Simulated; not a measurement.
Dissociation curve of AsH, triplet.

Methods: CASSCF(6,5)/def2-TZVP.

The active space was taken from AVAS on the full valence shells. The lowest solution found at each distance is kept, so the active orbitals can change their character along the curve. Natural occupation numbers of the active orbitals:

| R / Å | occupations |
|---|---|
| 1.17 | 1.99 1.99 1.00 1.00 0.02 |
| 1.21 | 1.99 1.99 1.00 1.00 0.02 |
| 1.31 | 1.99 1.98 1.00 1.00 0.02 |
| 1.36 | 1.99 1.98 1.00 1.00 0.03 |
| 1.44 | 1.99 1.98 1.00 1.00 0.03 |
| 1.46 | 1.99 1.97 1.00 1.00 0.03 |
| 1.53 | 1.99 1.97 1.00 1.00 0.04 |
| 1.59 | 2.00 1.96 1.00 1.00 0.04 |
| 1.62 | 2.00 1.96 1.00 1.00 0.04 |
| 1.66 | 2.00 1.96 1.00 1.00 0.05 |
| 1.74 | 2.00 1.94 1.00 1.00 0.06 |
| 1.92 | 2.00 1.91 1.00 1.00 0.09 |
| 2.08 | 2.00 1.87 1.00 1.00 0.14 |
| 2.31 | 2.00 1.77 1.00 1.00 0.23 |
| 2.53 | 2.00 1.64 1.00 1.00 0.36 |
| 2.74 | 2.00 1.51 1.00 1.00 0.49 |
| 3.07 | 2.00 1.32 1.00 1.00 0.68 |
| 3.38 | 2.00 1.21 1.00 1.00 0.79 |
| 3.79 | 2.00 1.12 1.00 1.00 0.88 |
| 4.12 | 2.00 1.07 1.00 1.00 0.93 |
| 4.59 | 2.00 1.04 1.00 1.00 0.96 |
| 5.33 | 2.00 1.01 1.00 1.00 0.99 |
| 6.16 | 2.00 1.00 1.00 1.00 1.00 |
